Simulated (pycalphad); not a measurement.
## Effect of Ti content in W-Ti

Source of the numbers: pycalphad with the COST 507 light-alloy database (1999); pressure 1 atm. No gas phase is included, though pure Ti would boil below 3416 °C. The database dates from 1999; later assessments differ in places, in temperatures and in the compounds included. Phase fractions are per mole of atoms. Diffusion is slow at the low end, where real alloys seldom reach equilibrium.

```
alloy              liquidus (°C)  first solid  solidus (°C)  phases at 1327 °C
-----------------  -------------  -----------  ------------  -----------------
W-0.0966Ti (wt.%)           3416       BCC_A2          3400        BCC_A2 1.00
W-0.2941Ti (wt.%)           3404       BCC_A2          3357        BCC_A2 1.00
W-0.3949Ti (wt.%)           3398       BCC_A2          3336        BCC_A2 1.00
W-0.5958Ti (wt.%)           3387       BCC_A2          3295        BCC_A2 1.00
W-0.7988Ti (wt.%)           3376       BCC_A2          3254        BCC_A2 1.00
W-1.212Ti (wt.%)            3354       BCC_A2          3173        BCC_A2 1.00
```

BCC_A2 is bcc.
